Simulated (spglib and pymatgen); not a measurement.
Space group Pmmn, origin choice 1 (No. 59); a = 4.5916 Å, b = 5.5701 Å, c = 4.8936 Å, α = 90.00°, β = 90.00°, γ = 90.00°

```csv
atom,site,symmetry,x,y,z
Ta,2a,mm2,0.0000,0.0000,0.3401
Pt,4e,m..,0.5000,0.2499,0.1660
Pt,2b,mm2,0.0000,0.5000,0.3417
```

Q: Do the factor-group analysis of the Γ-point phonons.

A: Point group mmm, 8 atoms in the primitive cell, 24 modes. Γ = 4Ag + B1g + 3B2g + 4B3g + Au + 4B1u + 4B2u + 3B3u. Acoustic: B1u + B2u + B3u. IR active: 3B1u + 3B2u + 2B3u. Raman active: 4Ag + B1g + 3B2g + 4B3g. Silent: Au. (Labels as in phonopy's character tables, standard setting.)

Coordinates from mp-30850 of the Materials Project (computed, not measured). By spglib and pymatgen, symprec 0.01 Å.
